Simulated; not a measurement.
In doubt: one-shot GW on d or f shells is unsure, so the values of those runs are not to be relied on.

Consider the optical edge of Ba2CeSnO6 (Fm-3m).

Symmetry: Fm-3m, No. 225, cubic system. The conventional cell has a = 8.659 Å, b = 8.659 Å, c = 8.659 Å, α = 90.00°, β = 90.00°, γ = 90.00°. Ba has 12 O at 3.06 Å nearest. Nearest to Ce lie 6 O at 2.23 Å. Nearest to Sn lie 6 O at 2.10 Å. O has 1 Sn at 2.10 Å and 1 Ce at 2.23 Å and 4 Ba at 3.06 Å nearest. Farther neighbours and most contacts between anions are not listed.

```cif
data_structure
_symmetry_space_group_name_H-M 'P 1'
_symmetry_Int_Tables_number 1
_cell_length_a 6.1228
_cell_length_b 6.1228
_cell_length_c 6.1228
_cell_angle_alpha 60.000
_cell_angle_beta 60.000
_cell_angle_gamma 60.000
_cell_volume 162.31
loop_
_atom_site_label
_atom_site_type_symbol
_atom_site_fract_x
_atom_site_fract_y
_atom_site_fract_z
_atom_site_occupancy
Ba1 Ba 0.25000 0.25000 0.25000 1
Ba2 Ba 0.75000 0.75000 0.75000 1
Ce3 Ce 0.00000 0.00000 0.00000 1
Sn4 Sn 0.50000 0.50000 0.50000 1
O5 O 0.74213 0.25787 0.25787 1
O6 O 0.25787 0.74213 0.74213 1
O7 O 0.25787 0.74213 0.25787 1
O8 O 0.74213 0.25787 0.74213 1
O9 O 0.25787 0.25787 0.74213 1
O10 O 0.74213 0.74213 0.25787 1
```

The cell and positions are those that the Materials Project relaxed with its own functionals (PBE, PBE+U or r2SCAN), kept fixed. Spin-orbit coupling is left out unless a run names it.

A Bethe-Salpeter run (PBE orbitals; 4×4×4 mesh, bands v18 to c7, scissors 2.561 eV, screening to 150 eV, broadening 0.15 eV) has a direct gap of 4.75 eV among its transition levels and RPA ε∞ of 4.77.

Question: How strongly is the lowest exciton bound, is it bright, and where is the triplet?

The lowest singlet lies at 3.832 eV, 0.919 eV below the direct gap of 4.750 eV; all 12 listed states are dark or nearly so. The lowest triplet lies 2 meV below the lowest singlet, which need not be its partner. Averaged over the axes and within the window, the tallest peak of ε₂ lies at 6.4 eV without the electron-hole interaction and at 5.5 eV with it (not always the same feature), and its height goes from 3.9 to 3.7; the share of the area under ε₂ that lies below the direct gap goes from 3 % (broadening alone) to 13 %. One cell of this mesh carries a screened Coulomb term of about 0.39 eV (Madelung constant of a cube times e² over ε∞ and the supercell's size), and the binding is 2.3 times that, so the term does not set it; only a second mesh can show it settled.

Limits: static screening, a rigid shift from a G0W0 run not at the basis limit; f levels unsure; no spin polarisation; f levels unsure; no spin-orbit coupling.

The run (G0W0 and BSE, PBE, Ba2CeSnO6, 10 atoms, k-mesh 4×4×4, cutoff 420 eV, 263 empty bands, screening cutoff 150 eV, plasmon pole) took 38 s on 1 × NVIDIA H100 80GB HBM3 (shared by up to 6 runs) with 2 threads of AMD EPYC 7R13 (Zen 3), shared host.

[Paths, hosts, dates, memory and timing lines, banners, echoed tables and standing remarks are left out of the program output.]

[Logs are printed without paths, hosts, clocks, repeated set-up lines and the standing remarks that a program may print on its own settings, such as how far it seeks lower states.]

[Runs of the session that timed out or met a known fault of the program may be left out.]

[Cells called generated may have been cut or substituted from an entry of the Crystallography Open Database or the Materials Project.]

[Hosts, paths, dates, database ids (printed as entryN), source tags and the programs' standing remarks are cut or masked in the printed files.]
